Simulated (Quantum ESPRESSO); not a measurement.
Worked example: self-consistent single point of Li2O (I4mm, 3 atoms in the cell) in Quantum ESPRESSO.

Method of the run: LDA (PZ), GBRV 1.5 ultrasoft (LDA) pseudopotentials (plane waves; Quantum ESPRESSO).

```
Li2O
1.0
    0.00000     2.29845     2.29845
    2.29845     0.00000     2.29845
    2.29845     2.29845     0.00000
Li O
2 1
Direct
  0.25000   0.25000   0.25000
  0.75000   0.75000   0.75000
  0.01088   0.01088   0.98912
```

Reference input (self-consistent single point, DFT, LDA (PZ), plane waves, GBRV 1.5 ultrasoft (LDA) pseudopotentials): ecutwfc = 40 Ry; ecutrho = 200 Ry; occupations = smearing; smearing = fermi-dirac; degauss = 0.00147 Ry; potentials = {Li: li_lda_v1.4.uspp.F.UPF, O: o_lda_v1.2.uspp.F.UPF}; K_POINTS = automatic 7 7 7 0 0 0; conv_thr = 1e-10 Ry. This run's input differs from it in these lines:

```diff
@@ -12,4 +12,4 @@
   ntyp = 2
-  ecutwfc = 40
-  ecutrho = 200
+  ecutwfc = 14
+  ecutrho = 70
   occupations = 'smearing'
```

Output (repeated stretches shortened):

```
     Self-consistent Calculation

     iteration #  1     ecut=    14.00 Ry     beta= 0.70

     negative rho (up, down):  5.041E-05 0.000E+00

     total energy              =     -59.26177720 Ry
     estimated scf accuracy    <       0.74678813 Ry

     iteration #  2     ecut=    14.00 Ry     beta= 0.70

     negative rho (up, down):  5.624E-05 0.000E+00

     total energy              =     -59.36450525 Ry
     estimated scf accuracy    <       0.30455718 Ry

     iteration #  3     ecut=    14.00 Ry     beta= 0.70

     negative rho (up, down):  1.066E-04 0.000E+00

     total energy              =     -59.43137497 Ry
     estimated scf accuracy    <       0.01398033 Ry

   [... 4 blocks of this kind left out ...]

     iteration #  8     ecut=    14.00 Ry     beta= 0.70

     negative rho (up, down):  1.047E-04 0.000E+00

     total energy              =     -59.43347773 Ry
     estimated scf accuracy    <          1.9E-09 Ry

     iteration #  9     ecut=    14.00 Ry     beta= 0.70

     negative rho (up, down):  1.047E-04 0.000E+00
     End of self-consistent calculation

     the Fermi energy is     4.3530 ev

!    total energy              =     -59.43347773 Ry
     estimated scf accuracy    <          1.7E-11 Ry
     smearing contrib. (-TS)   =       0.00000000 Ry
     internal energy E=F+TS    =     -59.43347773 Ry

     convergence has been achieved in   9 iterations

     negative rho (up, down):  1.047E-04 0.000E+00

     Forces acting on atoms (cartesian axes, Ry/au):

     atom    1 type  1   force =     0.00000000    0.00000000    0.01271766
     atom    2 type  1   force =    -0.00000000    0.00000000    0.01271766
     atom    3 type  2   force =    -0.00000000    0.00000000   -0.02543532

     Total force =     0.031152     Total SCF correction =     0.000002

     negative rho (up, down):  1.047E-04 0.000E+00
          total   stress  (Ry/bohr**3)                   (kbar)     P=    -3918.29
  -0.02663191  -0.00000000  -0.00000000        -3917.69       -0.00       -0.00
  -0.00000000  -0.02663191  -0.00000000           -0.00    -3917.69       -0.00
  -0.00000000  -0.00000000  -0.02664420           -0.00       -0.00    -3919.50

   JOB DONE.
```

The run converged in 9 iterations. Against the reference run the free energy rises by 7.84 eV/atom, the pressure goes from -5.19 to -391.8 GPa, the largest force goes from 0.246 to 0.654 eV/Å and the gap on the mesh goes from 5.007 to 4.252 eV.

The starting cell has typed, rounded lattice constants, without a prior relaxation at this level. Its lattice was rescaled by up to half a per cent. One atom was moved a little off its site on purpose. At the lowered cutoff the pressure carries the error of an incomplete plane-wave basis.
